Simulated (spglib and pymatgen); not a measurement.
```
Cs2Ni3S4
1.0
    0.00000     5.06689     7.34620
    2.98753     0.00000     7.34620
    2.98753     5.06689     0.00000
Cs Ni S
2 3 4
Direct
  0.66115   0.66115   0.33885
  0.33885   0.33885   0.66115
  0.00000   0.00000   0.00000
  0.00000   0.00000   0.50000
  0.50000   0.50000   0.00000
  0.07134   0.73590   0.26410
  0.92866   0.26410   0.73590
  0.73590   0.07134   0.92866
  0.26410   0.92866   0.07134
```

Task: Reduce this cell to its standard setting and name the space group.

Result: Orthorhombic, point group mmm, Pearson symbol oF36; the primitive cell holds 9 atoms. Sites, in one of the equivalent choices of origin:

Space group Fmmm (No. 69); a = 5.975 Å, b = 10.134 Å, c = 14.692 Å, α = β = γ = 90.00°

```csv
atom,site,symmetry,x,y,z
Cs,8i,mm2,0.0000,0.0000,0.3388
Ni,4a,mmm,0.0000,0.0000,0.0000
Ni,8e,..2/m,0.2500,0.2500,0.0000
S,16m,m..,0.0000,0.1677,0.0964
```

The structure is the DFT-relaxed one (GGA, GGA+U or r2SCAN) of Materials Project entry mp-1080141. By spglib and pymatgen, symprec 0.01 Å.
